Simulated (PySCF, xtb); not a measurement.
C3H11ClSi2, SMILES CC[Si@@](C)([SiH3])Cl. The values are those of a single conformer.

Harmonic wavenumbers (cm⁻¹) from GFN2-xTB (xtb) at its own minimum, in rising order: 15, 45, 89, 102, 116, 145, 167, 168, 244, 281, 391, 433, 444, 500, 655, 707, 750, 774, 802, 808, 816, 821, 980, 1020, 1071, 1244, 1289, 1370, 1417, 1479, 1482, 1486, 1509, 1512, 2232, 2242, 2245, 2962, 2979, 3016, 3027, 3034, 3035, 3039, 3040.

What does PySCF with PBE-D3(BJ)/def2-SVP give at its own minimum? (Estimate from the structure and the level; the computed values follow.)

69, 93, 103, 107, 153, 156, 172, 187, 252, 283, 419, 476, 485, 509, 633, 646, 725, 762, 779, 836, 901, 903, 935, 953, 1022, 1200, 1208, 1212, 1341, 1371, 1376, 1382, 1425, 1427, 2139, 2158, 2166, 2964, 2968, 2974, 3019, 3051, 3061, 3074, 3086. Paired by order, the mean absolute difference is 47 cm⁻¹ and the zero-point energies are 80.0 and 78.9 kcal/mol.
